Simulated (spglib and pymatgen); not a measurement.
```cif
data_Eu8Rh16
_chemical_formula_sum 'Eu8 Rh16'
_space_group_name_H-M_alt 'Fd-3m :1'
_space_group_IT_number 227
_space_group_name_Hall 'F 4d 2 3 -1d'
_cell_length_a 7.61182
_cell_length_b 7.61182
_cell_length_c 7.61182
_cell_angle_alpha 90.000
_cell_angle_beta 90.000
_cell_angle_gamma 90.000
loop_
_atom_site_label
_atom_site_type_symbol
_atom_site_symmetry_multiplicity
_atom_site_Wyckoff_symbol
_atom_site_fract_x
_atom_site_fract_y
_atom_site_fract_z
_atom_site_occupancy
Eu1 Eu 8 a 0.00000 0.00000 0.00000 1
Rh1 Rh 16 d 0.62500 0.62500 0.62500 1
```

**Question.** Which lines does a powder of this crystal give with Co Kα radiation (λ = 1.79026 Å)?

**Answer.** Simulated powder pattern, Co Kα, λ = 1.79026 Å (kinematic, ideal powder, no thermal factors, no anomalous dispersion; the 30 strongest lines at most, above 1 %, up to 2θ = 90°):

```
2θ (°)  d (Å)  I/Imax (%)          hkl
------  -----  ----------  -----------
38.86   2.691          40        (220)
45.91   2.295         100        (311)
48.08   2.197          28        (222)
70.35   1.554          15        (422)
75.33   1.465          31  (511)+(333)
83.40   1.346          26        (440)
```

Structure: Materials Project mp-623827, relaxed with DFT. By spglib and pymatgen, symprec 0.01 Å.
